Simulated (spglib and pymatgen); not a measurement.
Space group R-3c, hexagonal axes (No. 167); a = 10.622 Å, b = 10.622 Å, c = 16.239 Å, α = 90.00°, β = 90.00°, γ = 120.00°

| atom | site | symmetry | x | y | z |
|---|---|---|---|---|---|
| La | 6a | 32 | 0.0000 | 0.0000 | 0.2500 |
| Au | 18e | .2 | 0.4127 | 0.4127 | 0.2500 |
| F | 36f | 1 | 0.1617 | 0.0148 | 0.1384 |
| F | 18e | .2 | 0.2284 | 0.2284 | 0.2500 |
| F | 18e | .2 | 0.5930 | 0.5930 | 0.2500 |

Primitive lattice vectors (Å):
```
 5.3109   3.0663   5.4130
-5.3109   3.0663   5.4130
 0.0000  -6.1325   5.4130
```

Question: Give the reciprocal lattice vectors (with 2π) and the volume of the Brillouin zone.

Answer: rows in 1/Å:
```
 0.5915   0.3415   0.3869
-0.5915   0.3415   0.3869
 0.0000  -0.6830   0.3869
```

Zone volume 0.4690 Å⁻³.

Question: How many irreducible k-points remain of a Γ-centred 6×6×6 mesh, with time reversal?

Answer: 32 of 216.

Coordinates from mp-28993 of the Materials Project (computed, not measured). By spglib and pymatgen, symprec 0.01 Å.
